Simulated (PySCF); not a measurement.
Gas-phase reaction: 2 SiH3F + 2 SiHF2 → 2 SiHF3 + Si2H6

Method: PySCF energies plus ideal-gas RRHO corrections (1 bar). † marks an energy on the PBE0/def2-TZVP geometry and frequencies; other levels use their own. CCSD(T) freezes the core. 6-31G* has spherical d functions here. Open shells (unrestricted): SiHF2 (multiplicity 2); the rest are closed-shell singlets. B3LYP is the form with VWN-RPA correlation. SiHF2: computed as isolated molecules; such fragments, hydroxides, amides, oligomers or adducts are transient or little studied in the gas. CCSD(T) isn't extrapolated to the basis-set limit; its ΔH°(298 K) is -422.7 kJ in def2-SVP and -434.0 kJ in def2-TZVPP. The harmonic model lacks anharmonicity and excited electronic states, which grow with temperature; levels with a mode under 35 cm⁻¹ are left out. Internal rotation in Si2H6 is treated as a harmonic vibration of one conformer, which makes the entropy rough.

ΔH° and ΔS° at 298 K: B3LYP/6-31G* -420 kJ, -191 J/K; B3LYP/def2-TZVP† -393 kJ, -191 J/K; BLYP/def2-TZVP† -373 kJ, -191 J/K; CCSD(T)/def2-SVP† -423 kJ, -191 J/K.

### Question
With the heat capacities included, give log10 K (1 bar) at 500, 1000, 1600, 2000, 2500 K from B3LYP/6-31G*, B3LYP/def2-TZVP†, BLYP/def2-TZVP†, CCSD(T)/def2-SVP†.

### Answer
```tsv
T (K)	B3LYP/6-31G*	B3LYP/def2-TZVP†	BLYP/def2-TZVP†	CCSD(T)/def2-SVP†
500	33.9	31.2	29.0	34.3
1000	12.3	10.9	9.9	12.5
1600	4.4	3.5	2.9	4.5
2000	1.8	1.1	0.6	1.9
2500	-0.3	-0.8	-1.2	-0.2
```
